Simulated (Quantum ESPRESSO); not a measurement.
Electric field gradients in K2LiAsF6 (changed cell)

```yaml
crystal:
  lattice:
    - [0.00000, 4.13068, 4.25585]
    - [4.13068, 0.00000, 4.25585]
    - [4.13068, 4.13068, 0.00000]
  atoms:
    - { symbol: K, position: [0.75000, 0.75000, 0.75000] }
    - { symbol: K, position: [0.25000, 0.25000, 0.25000] }
    - { symbol: Li, position: [0.50000, 0.50000, 0.50000] }
    - { symbol: As, position: [0.00000, 0.00000, 0.00000] }
    - { symbol: F, position: [0.74952, 0.25048, 0.25048] }
    - { symbol: F, position: [0.25048, 0.74952, 0.74952] }
    - { symbol: F, position: [0.25048, 0.74952, 0.25048] }
    - { symbol: F, position: [0.74952, 0.25048, 0.74952] }
    - { symbol: F, position: [0.24451, 0.24451, 0.75549] }
    - { symbol: F, position: [0.75549, 0.75549, 0.24451] }
```
The cell was made here from a computed Materials Project entry: strained by +2 % along the cube axis and by -1 % across it, atoms relaxed (PBE without dispersion, pw.x of a modified build of Quantum ESPRESSO, symmetry kept). The parent is K2LiAsF6 in Fm-3m; whether this form has been observed was not checked. Stability against distortions was not tested.

Principal values are ordered |Vxx| ≤ |Vyy| ≤ |Vzz|, η = (Vxx − Vyy)/Vzz, and C_Q = eQVzz/h is given by its size. Cores are frozen. Against all-electron runs on small test molecules, this scheme's |Vzz| missed by −6 to +4 % (−29 % in KF) on F.

Quadrupole moments taken as inputs (sizes, barn, from the tables of PySCF and pymatgen): ³⁹K 0.0585, ⁷Li 0.0401, ⁷⁵As 0.314.

**Question.** What do the calculations give at each independent site (field gradients by the PAW reconstruction of the field gradient on a scalar-relativistic PBE ground state (Quantum ESPRESSO, JTH datasets), 22.5 Ha, k-mesh 5×5×5 through Γ)?

**Answer.** 
```tsv
site	site symmetry	Vzz (10²¹ V/m²)	η_Q	∣C_Q∣ (MHz)
K (atoms 1, 2)	-4m2	under 0.2	–	under 0.27 (³⁹K)
Li (atom 3)	4/mmm	under 0.2	–	under 0.19 (⁷Li)
As (atom 4)	4/mmm	under 0.2	–	under 1.5 (⁷⁵As)
F1 (atoms 5, 6, 7, 8)	m2m	8.11	0.05	–
F2 (atoms 9, 10)	4mm	8.02	0.00	–
```
